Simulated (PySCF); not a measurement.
Gas-phase reaction: GeH2 + 2 HBr → GeBr2 + 4 H

Method: PySCF energies plus ideal-gas RRHO corrections (1 bar). † marks an energy on the PBE0/def2-TZVP geometry and frequencies; other levels use their own. MP2 and CCSD(T) freeze the core. Open shells (unrestricted): H (multiplicity 2); the rest are closed-shell singlets. B3LYP is the form with VWN-RPA correlation. Br, Ge: all electrons, no relativistic terms. GeH2: computed as isolated molecules; such fragments, hydroxides, amides, oligomers or adducts are transient or little studied in the gas. MP2 isn't extrapolated to the basis-set limit; its ΔH°(298 K) is 549.9 kJ in def2-SVP and 566.5 kJ in def2-TZVPP. CCSD(T) isn't extrapolated to the basis-set limit; its ΔH°(298 K) is 615.9 kJ in def2-SVP and 632.0 kJ in def2-TZVPP. The harmonic model lacks anharmonicity and excited electronic states, which grow with temperature; levels with a mode under 35 cm⁻¹ are left out. Soft modes under 120 cm⁻¹ make the harmonic entropy rough for GeBr2.

| level | ΔE electronic, kJ | ΔH°(298 K), kJ | ΔS°(298 K), J/K | ΔG°(600 K), kJ |
|---|---|---|---|---|
| B3LYP/def2-TZVP† | 672 | 626 | 160 | 525 |
| BLYP/def2-TZVP† | 655 | 610 | 160 | 509 |
| CCSD(T)/def2-SVP† | 661 | 616 | 160 | 515 |
| HF/def2-TZVP† | 486 | 441 | 160 | 340 |
| MP2/def2-SVP† | 595 | 550 | 160 | 449 |
| MP2/def2-TZVPP† | 612 | 567 | 160 | 465 |
| PBE0/def2-SVP† | 626 | 581 | 160 | 480 |
| PBE0/def2-TZVP | 624 | 579 | 160 | 477 |
| r2SCAN/def2-TZVP† | 631 | 586 | 160 | 485 |
| LDA/def2-TZVP† | 690 | 645 | 160 | 543 |
ΔH° is lowest at HF/def2-TZVP† and highest at LDA/def2-TZVP†. No reference value is set beside these.
